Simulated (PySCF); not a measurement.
p-xylylene (C8H8), SMILES C=c1ccc(=C)cc1. The structure is a stationary point at PBE-D3(BJ)/def2-SVP.

Computed equilibrium geometry at PBE-D3(BJ)/def2-SVP (PySCF confirms it by a frequency run) as a Z-matrix, and its point group:
point group D2h.
```
C
C 1 1.3625
H 2 1.1015 1 120.27
H 1 1.1015 2 120.27 3 0.00
C 1 1.4611 4 117.85 2 180.00
C 5 1.3686 1 121.88 4 0.00
H 6 1.1006 5 121.18 1 180.00
H 6 1.1006 7 117.64 5 180.00
C 2 1.4611 3 117.85 1 180.00
C 9 1.3686 2 121.88 3 0.00
H 10 1.1006 9 121.18 2 0.00
H 10 1.1006 11 117.64 9 180.00
C 9 1.4611 10 121.88 11 180.00
C 13 1.3625 9 121.88 10 180.00
H 14 1.1015 13 120.27 9 180.00
H 13 1.1015 14 120.27 15 0.00
```
